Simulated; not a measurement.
# By hand: formation energy of YN (CsCl type, Pm-3m) from the elements

We look at the formation energy of YN (CsCl type, Pm-3m) from the elements. Reaction: Y (hcp) + 1/2 N2 (gas) → YN (CsCl type). A negative value means that the right-hand side lies lower. The value is per atom of the solid.

YN (CsCl type, Pm-3m), 2 atoms in the cell; this is a structure built by hand that this text hasn't matched to a measured one; metallic (partly filled levels) with PBE. Conventional cell: a = 2.9960 Å, b = 2.9960 Å, c = 2.9960 Å, α = 90.00°, β = 90.00°, γ = 90.00°.

Method: PAW, neutral cells at 0 K with nuclei at rest, on structures from PBE. The program runs with its default PAW set. Other levels take these structures. The lattices are those relaxed with PBE, so at other levels the solids can be strained, which adds to the spread. A dispersion term (D3(BJ), or D4 for r2SCAN) was computed beside these levels and is taken off wherever the name lacks it.

Total energies of the cells in eV, at zero smearing width. They compare only within one column; the weights balance every element.

```
cell            atoms  weight          PBE         RPBE
--------------  -----  ------  -----------  -----------
YN (CsCl type)      2      +2  -4234.21431  -4242.38461
Y (hcp)             2      −1  -7697.33881  -7710.92197
N2 (gas)            2      −1   -768.02626   -771.50821
```

PBE: 2 × (-4234.21431) − (-7697.33881) − (-768.02626) = -3.064 eV; dividing by 4 atoms gives -0.77 eV/atom.

RPBE: 2 × (-4242.38461) − (-7710.92197) − (-771.50821) = -2.339 eV; dividing by 4 atoms gives -0.58 eV/atom.

What follows from the PBE value: A formula unit of YN has 2 atoms, so it forms with -0.7659 × 2 = -1.532 eV, or -147.8 kJ/mol at 96.485 kJ/mol per eV.
